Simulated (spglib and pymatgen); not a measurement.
Given:

```xyz
36
Lattice="4.2922 2.4781 7.4292 -4.2922 2.4781 7.4292 0.0000 -4.9563 7.4292" Properties=species:S:1:pos:R:3 pbc="T T T"
Na     0.0000     0.0000    11.2864
Na     0.0000     0.0000     0.1426
Al     0.0000     0.0000    14.4022
Al     0.0000     0.0000     3.2584
Nb     0.0000     0.0000     7.9522
Nb     0.0000     0.0000    19.0959
P      3.1638    -0.3056     9.2382
P     -1.8465    -2.5872     9.2382
P     -1.3173     2.8927     9.2382
P      1.8465     2.3691    12.9528
P     -2.9750     0.4146    12.9528
P      1.1284    -2.7837    12.9528
O     -0.5614     1.4953    15.4348
O      1.5757    -0.2614    15.4348
O     -1.0143    -1.2339    15.4348
O      2.7166     2.2167    11.7203
O     -3.2780     1.2443    11.7203
O      0.5614    -3.4610    11.7203
O      0.6477    -1.4708     6.8059
O     -1.5976     0.1745     6.8059
O      0.9499     1.2963     6.8059
O     -2.6947    -2.3037    10.5204
O      3.3424    -1.1818    10.5204
O     -0.6477     3.4855    10.5204
O     -1.4782     0.2379    13.1652
O      0.9452     1.1613    13.1652
O      0.5331    -1.3992    13.1652
O     -0.9452    -3.7950     9.4506
O      3.7591     1.0790     9.4506
O     -2.8140     2.7160     9.4506
O      1.5941    -0.1769     9.1401
O     -0.9503    -1.2921     9.1401
O     -0.6438     1.4690     9.1401
O      0.9503     3.6642    12.8547
O     -3.6484    -1.0091    12.8547
O      2.6981    -2.6551    12.8547
```

Problem. Determine the space group and list the independent atoms.

Solution. Trigonal, point group 3m, Pearson symbol hR36; the primitive cell holds 36 atoms. Sites, in one of the equivalent choices of origin:

Space group R3c, hexagonal axes (No. 161); a = 8.584 Å, b = 8.584 Å, c = 22.288 Å, α = 90.00°, β = 90.00°, γ = 120.00°

| atom | site | symmetry | x | y | z |
|---|---|---|---|---|---|
| Na | 6a | 3. | 0.0000 | 0.0000 | 0.4936 |
| Al | 6a | 3. | 0.0000 | 0.0000 | 0.3538 |
| Nb | 6a | 3. | 0.0000 | 0.0000 | 0.1432 |
| P | 18b | 1 | 0.2922 | 0.0147 | 0.2522 |
| O | 18b | 1 | 0.2011 | 0.0352 | 0.3075 |
| O | 18b | 1 | 0.0235 | 0.1978 | 0.1946 |
| O | 18b | 1 | 0.1562 | 0.1882 | 0.4093 |
| O | 18b | 1 | 0.1976 | 0.1738 | 0.0899 |

Coordinates from mp-2713177 of the Materials Project (computed, not measured). Worked out with spglib and pymatgen to 0.01 Å.
